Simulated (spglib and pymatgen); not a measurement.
ZnNi in P4/mmm

```cif
data_NiZn
_chemical_formula_sum 'Zn1 Ni1'
_space_group_name_H-M_alt 'P4/mmm'
_space_group_IT_number 123
_space_group_name_Hall '-P 4 2'
_cell_length_a 2.69658
_cell_length_b 2.69658
_cell_length_c 3.18195
_cell_angle_alpha 90.000
_cell_angle_beta 90.000
_cell_angle_gamma 90.000
loop_
_atom_site_label
_atom_site_type_symbol
_atom_site_symmetry_multiplicity
_atom_site_Wyckoff_symbol
_atom_site_fract_x
_atom_site_fract_y
_atom_site_fract_z
_atom_site_occupancy
Zn1 Zn 1 d 0.50000 0.50000 0.50000 1
Ni1 Ni 1 a 0.00000 0.00000 0.00000 1
```

### Question
How many optical modes are there at Γ, of which symmetry, and which show in IR and Raman spectra?

### Answer
Point group 4/mmm, 2 atoms in the primitive cell, 6 modes. Γ = 2A2u + 2Eu. Acoustic: A2u + Eu. IR active: A2u + Eu. Raman active: none. Silent: none. (Labels as in phonopy's character tables, standard setting.)

Coordinates from mp-429 of the Materials Project (computed, not measured). By spglib and pymatgen, symprec 0.01 Å.
